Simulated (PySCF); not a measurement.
Gas-phase reaction: 2 PH + 2 NH₂OH = HPO₂ + PH₃ + 2 NH₂

Method: PySCF energies plus ideal-gas RRHO corrections (1 bar). † marks an energy on the PBE0/def2-TZVP geometry and frequencies; other levels use their own. CCSD(T) freezes the core. 6-31G* has spherical d functions here. Open shells (unrestricted): PH (multiplicity 3), NH₂ (multiplicity 2); the rest are closed-shell singlets. B3LYP is the form with VWN-RPA correlation. HPO₂: computed as isolated molecules; such fragments, hydroxides, amides, oligomers or adducts are transient or little studied in the gas. CCSD(T) isn't extrapolated to the basis-set limit.

```csv
level,"ΔH°(298 K), kJ"
B3LYP/6-31G*,-406
B3LYP/def2-TZVP†,-469
CCSD(T)/def2-SVP†,(withheld)
PBE0/def2-TZVP,(withheld)
LDA/def2-TZVP†,-437
ωB97M-V/def2-TZVP†,(withheld)
```

Q: Fill in the missing entries.

A: 
- CCSD(T)/def2-SVP†, ΔH°(298 K), kJ: -361
- PBE0/def2-TZVP, ΔH°(298 K), kJ: -441
- ωB97M-V/def2-TZVP†, ΔH°(298 K), kJ: -482
